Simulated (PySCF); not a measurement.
Ge(H)2(SeH)2 (GeH4Se2), SMILES [SeH][GeH2][SeH]. The structure is a stationary point at PBE0-D3(BJ)/def2-SVP. This is a generated structure with no PubChem entry under its InChIKey; it may be hypothetical. One conformer was computed; it need not be the lowest.

Computed with PBE0-D3(BJ)/def2-SVP (PySCF).

Harmonic wavenumbers (cm⁻¹): 80, 164, 185, 270, 311, 409, 569, 648, 740, 765, 851, 2156, 2168, 2457, 2458. Rotational constants (GHz): 5.059, 0.8190, 0.7173; symmetry number 2.

Question: Work out the zero-point energy and the ideal-gas rigid-rotor harmonic-oscillator thermochemistry at 298.15 K and 1 atm.

Answer: ZPE = ½ Σ hcν = ½ × 14229 cm⁻¹ = 85.11 kJ/mol. H − E(el) = 104.77 kJ/mol. Entropy in J/(mol K): translation 176.82, rotation 115.87, vibration 59.03, total 351.72. G − E(el) = -0.10 kJ/mol. Cp = 94.45 J/(mol K). Modes under 150 cm⁻¹ make the vibrational entropy uncertain.
